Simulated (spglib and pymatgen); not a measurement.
MnS2: a form to analyse

A powder of MnS2 is cubic.

Simulated powder pattern, Cu Kα, λ = 1.54184 Å (kinematic, ideal powder, no thermal factors, no anomalous dispersion; the 18 strongest lines at most, above 1 %, up to 2θ = 90°):

```json
[
 {"2θ (°)": "15.95", "I/Imax (%)": "87"},
 {"2θ (°)": "30.81", "I/Imax (%)": "34"},
 {"2θ (°)": "32.21", "I/Imax (%)": "1.3"},
 {"2θ (°)": "37.37", "I/Imax (%)": "100"},
 {"2θ (°)": "40.86", "I/Imax (%)": "9.8"},
 {"2θ (°)": "49.18", "I/Imax (%)": "17"},
 {"2θ (°)": "53.87", "I/Imax (%)": "62"},
 {"2θ (°)": "56.56", "I/Imax (%)": "15"},
 {"2θ (°)": "63.36", "I/Imax (%)": "3.7"},
 {"2θ (°)": "67.40", "I/Imax (%)": "20"},
 {"2θ (°)": "69.77", "I/Imax (%)": "8.4"},
 {"2θ (°)": "75.92", "I/Imax (%)": "5.4"},
 {"2θ (°)": "79.68", "I/Imax (%)": "8.9"},
 {"2θ (°)": "87.82", "I/Imax (%)": "4.2"}
]
```

Q: What lattice and cell parameters give these lines?

A: With 1/d² = (h² + k² + l²)/a², the values of sin²θ stand in the ratios 3 : 11 : 12 : 16 : 19 : 27 : 32 : 35 : 43 : 48 : 51 : 59 : 64 : 75. Centring F, a = b = c = 9.6265 Å, α = β = γ = 90.00°. Lines: 15.95° (111), 30.81° (311), 32.21° (222), 37.37° (400), 40.86° (331), 49.18° (511)+(333), 53.87° (440), 56.56° (531), 63.36° (533), 67.40° (444), 69.77° (551)+(711), 75.92° (553)+(731), 79.68° (800), 87.82° (751)+(555). The structure behind the pattern has space group Fd-3m, origin choice 1 (No. 227); the lines alone need not fix it.

Structure: Materials Project mp-1386044, relaxed with DFT. Analysis: spglib and pymatgen, 0.01 Å.
